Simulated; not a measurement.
An input for the program (MgH2 (P4_2/mnm)):

```yaml
crystal:
  lattice:
    - [4.5168, 0.0, 0.0]
    - [0.0, 4.5168, 0.0]
    - [0.0, 0.0, 3.0205]
  atoms:
    - { symbol: Mg, position: [0.0, 0.0, 0.0] }
    - { symbol: Mg, position: [0.5, 0.5, 0.5] }
    - { symbol: H, position: [0.306, 0.306, 0.0] }
    - { symbol: H, position: [0.194, 0.806, 0.5] }
    - { symbol: H, position: [0.694, 0.694, 0.0] }
    - { symbol: H, position: [0.806, 0.194, 0.5] }
kpoints:
  mp_grid: { grid: [6, 6, 10] }
hamiltonian:
  xc: pbe
  pseudopotentials: { kind: paw, paw: { folder: soft_1 } }
scf:
  occupations: { method: fixed }
gw:
  n_empty_bands: 42
  ecut_chi: 110
  qp_bands: [v1, c1]
  qp_kpoints: []
  bse:
    transition_bands: [v2, c3]
    qp_source: scissors
    spin: singlet
    broadening: 0.1
    e_max: 9
    de: 0.1
    n_excitons: 8
    scissors: 2.057
```

```sh
dft run input.yaml --threads 2 --pin off --max-ram 92160MiB --backend cuda --events-out ev --progress --plain --runs-dir out --devices 1 --max-vram 13GiB
```

**Question.** Estimate wall time and host memory on 1 × NVIDIA H100 80GB HBM3 (shared by 6 runs) with 2 threads of AMD EPYC 7R13 (Zen 3), shared host.

It took 32 s; on shared hardware allow 16 s to 64 s. Peak host memory was 1.3 GiB. The sizes that set the cost: 1195 plane waves a state, 60 irreducible k points, 54 bands summed, 161 plane waves in the screening, 2422 rows in the electron-hole matrix and 6 SCF cycles.

The kernel grows as the square of the matrix size, and full diagonalisation as its cube.

[Paths, hosts, dates, memory and timing lines, banners, echoed tables and standing remarks are left out of the program output.]

[Logs are printed without paths, hosts, clocks, repeated set-up lines and the standing remarks that a program may print on its own settings, such as how far it seeks lower states.]

[Runs of the session that timed out or met a known fault of the program may be left out.]

[Cells called generated may have been cut or substituted from an entry of the Crystallography Open Database or the Materials Project.]

[Hosts, paths, dates, database ids (printed as entryN), source tags and the programs' standing remarks are cut or masked in the printed files.]
